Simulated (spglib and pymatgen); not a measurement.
Space group Cmc2₁ (No. 36); a = 3.185 Å, b = 11.171 Å, c = 4.984 Å, α = β = γ = 90.00°

```csv
atom,site,symmetry,x,y,z
P,4a,m..,0.0000,0.0694,0.8827
P,4a,m..,0.0000,0.2005,0.1993
W,4a,m..,0.0000,0.4065,0.0010
```

Problem. How many optical modes are there at Γ, of which symmetry, and which show in IR and Raman spectra?

Solution. Point group mm2, 6 atoms in the primitive cell, 18 modes. Γ = 6A1 + 3A2 + 3B1 + 6B2. Acoustic: A1 + B1 + B2. IR active: 5A1 + 2B1 + 5B2. Raman active: 5A1 + 3A2 + 2B1 + 5B2. Silent: none. (Labels as in phonopy's character tables, standard setting.)

Structure: Materials Project mp-11328, relaxed with DFT. By spglib and pymatgen, symprec 0.01 Å.
